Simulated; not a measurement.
Quick settings and what they miss: VIr3 (P1, 4 atoms in the cell)

Self-consistent single point.

```yaml
crystal:
  lattice:
    - [3.81682, 0.00000, 0.00000]
    - [0.00000, 3.81682, 0.00000]
    - [0.00000, 0.00000, 3.81682]
  atoms:
    - { symbol: V, position: [0.96706, 0.97781, 0.01419] }
    - { symbol: Ir, position: [0.50501, 0.49673, 0.02240] }
    - { symbol: Ir, position: [0.01448, 0.53808, 0.47059] }
    - { symbol: Ir, position: [0.51345, 0.98738, 0.49282] }
```

Method of the run: PBEsol, default PAW files made with PBE (plane waves).

Base settings: basis.ecutwfc = 30.9 Ry; kpoints.mp_grid.grid = 7 7 7; hamiltonian.xc = pbesol; hamiltonian.pseudopotentials = {kind: paw} (the program's default PAW files); scf.occupations.method = gaussian; scf.occupations.width = 0.0037 Ry.

Tight run (finer mesh or higher cutoff; not a proven limit): basis.ecutwfc: 30.9 Ry → 43.4 Ry; kpoints.mp_grid.grid: 7 7 7 → 10 10 10; scf.convergence.dr2_threshold: default (1e-07 eV) → 1e-09 eV. It gave Fermi level (on the code's own zero) 23.60 eV; pressure 2.36 GPa; largest force (vector length) 3.290 eV/Å.

Quick runs, as changes from the base:
- A: the base itself
- B: kpoints.mp_grid.grid: 7 7 7 → 4 4 4; hamiltonian.xc: pbesol → lda; scf.occupations.method: gaussian → fermi_dirac; scf.occupations.width: 0.0037 Ry → 0.0147 Ry; scf.convergence.dr2_threshold: default (1e-07 eV) → 0.001 eV [LDA (PW92)]
- C: basis.ecutwfc: 30.9 Ry → 15.4 Ry; kpoints.mp_grid.grid: 7 7 7 → 2 2 2; scf.occupations.width: 0.0037 Ry → 0.01 Ry; scf.convergence.dr2_threshold: default (1e-07 eV) → 0.001 eV
- D: basis.ecutwfc: 30.9 Ry → 15.4 Ry; kpoints.mp_grid.grid: 7 7 7 → 4 4 4; scf.occupations.method: gaussian → fermi_dirac; scf.occupations.width: 0.0037 Ry → 0.0147 Ry; scf.convergence.dr2_threshold: default (1e-07 eV) → 0.0001 eV
- E: basis.ecutwfc: 30.9 Ry → 24.6 Ry; kpoints.mp_grid.grid: 7 7 7 → 6 6 6; scf.occupations.width: 0.0037 Ry → 0.02 Ry; kpoints.mp_grid.shift: default → 0.5 0.5 0.5
- F: basis.ecutwfc: 30.9 Ry → 24.6 Ry; kpoints.mp_grid.grid: 7 7 7 → 2 2 2; scf.occupations.method: gaussian → methfessel_paxton; scf.occupations.width: 0.0037 Ry → 0.02 Ry; kpoints.mp_grid.shift: default → 0.5 0.5 0.5

Energies are extrapolated to zero smearing width, which holds to low order in the width alone.

Dashes: energy of B, another energy zero.

† marks runs with another functional, U, potentials or spin treatment: their distance from the tight run is not a convergence error alone.

The count of work is k-points × plane waves × bands × iterations; it is no time. 

Pressures in the table are the program's without its Pulay estimate, at a fixed set of plane waves; the tight run's value above holds the estimate.

The starting cell comes from a database of computed structures (which also holds hypothetical and non-ambient phases and stackings), without a prior relaxation at this level. Its atoms were displaced at random from the sites of space group no. 221. Spin polarisation is off. In the base run, forces exceed 1 eV/Å.

```csv
run,energy less tight (meV/atom),pressure less tight (GPa),largest miss in a force vector (eV/Å),count of work / tight
A,3.9,0.03,0.054,0.17
B†,–,-5.19,0.264,0.032
C,6831.3,-364.21,2.435,0.0029
D,7031.5,-373.87,2.660,0.012
E,31.8,-4.17,0.046,0.066
F,-227.5,-8.23,1.679,0.0024
```

Among the runs at the tight run's level, the energy misses run from 3.9 to 7031.5 meV/atom.

Keys are those of the program.
